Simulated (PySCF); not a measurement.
Gas-phase reaction: 4 HPO3 + P4 ⇌ 4 HPO2 + 4 PO

Computed with PySCF and rigid-rotor harmonic-oscillator thermochemistry at 1 bar. † marks an energy on the PBE0/def2-TZVP geometry and frequencies; other levels use their own. Open shells (unrestricted): PO (multiplicity 2); the rest are closed-shell singlets. Spin-orbit splitting is ignored; it lowers the true energy and changes the entropy of PO. B3LYP is the form with VWN-RPA correlation. HPO3, HPO2: computed as isolated molecules; such fragments, hydroxides, amides, oligomers or adducts are transient or little studied in the gas.

| level | ΔH°(298 K), kJ |
|---|---|
| B3LYP/def2-TZVP† | 658 |
| PBE0/def2-QZVP† | 847 |
| PBE0/def2-TZVP | 861 |
| r2SCAN/def2-TZVP† | … |
| ωB97X-V/def2-TZVP† | … |

Fill in the missing entries.


- r2SCAN/def2-TZVP†, ΔH°(298 K), kJ: 887
- ωB97X-V/def2-TZVP†, ΔH°(298 K), kJ: 792
